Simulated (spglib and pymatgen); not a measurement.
Nd$_{2}$(Al$_{3}$Co)$_{3}$: orthorhombic, a = 12.9694 Å, b = 7.6124 Å, c = 9.5530 Å, α = 90.00°, β = 90.00°, γ = 90.00°.

Give the spacings of the planes (1 -2 2) and (2 3 -1) and the angle between them.

d(1 -2 2) = 2.901 Å, d(2 3 -1) = 2.294 Å, angle between normals 139.1°; both lie in the zone [-4 5 7].

Compute d for (-1 2 -1) and (2 -1 -1) and their interplanar angle.

d(-1 2 -1) = 3.411 Å, d(2 -1 -1) = 4.386 Å, angle between normals 122.0°; both lie in the zone [-1 -1 -1].

Give the spacings of the planes (1 -2 2) and (0 -1 1) and the angle between them.

d(1 -2 2) = 2.901 Å, d(0 -1 1) = 5.953 Å, angle between normals 12.9°; both lie in the zone [0 -1 -1].

The structure is the DFT-relaxed one (GGA, GGA+U or r2SCAN) of Materials Project entry mp-640880. (spglib and pymatgen; tolerance 0.01 Å.)
